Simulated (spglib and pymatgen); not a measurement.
# K2AgSbCl6 in Fm-3m

```cif
data_Ag4Cl24K8Sb4
_chemical_formula_sum 'K8 Ag4 Sb4 Cl24'
_space_group_name_H-M_alt 'Fm-3m'
_space_group_IT_number 225
_space_group_name_Hall '-F 4 2 3'
_cell_length_a 10.70698
_cell_length_b 10.70698
_cell_length_c 10.70698
_cell_angle_alpha 90.000
_cell_angle_beta 90.000
_cell_angle_gamma 90.000
loop_
_atom_site_label
_atom_site_type_symbol
_atom_site_symmetry_multiplicity
_atom_site_Wyckoff_symbol
_atom_site_fract_x
_atom_site_fract_y
_atom_site_fract_z
_atom_site_occupancy
K1 K 8 c 0.25000 0.25000 0.25000 1
Ag1 Ag 4 b 0.50000 0.50000 0.50000 1
Sb1 Sb 4 a 0.00000 0.00000 0.00000 1
Cl1 Cl 24 e 0.00000 0.00000 0.24788 1
```

Task: Do the factor-group analysis of the Γ-point phonons.

Result: Point group m-3m, 10 atoms in the primitive cell, 30 modes. Γ = A1g + Eg + T1g + 2T2g + 5T1u + T2u. Acoustic: T1u. IR active: 4T1u. Raman active: A1g + Eg + 2T2g. Silent: T1g + T2u. (Labels as in phonopy's character tables, standard setting.)

Coordinates from mp-1110873 of the Materials Project (computed, not measured). Analysis: spglib and pymatgen, 0.01 Å.
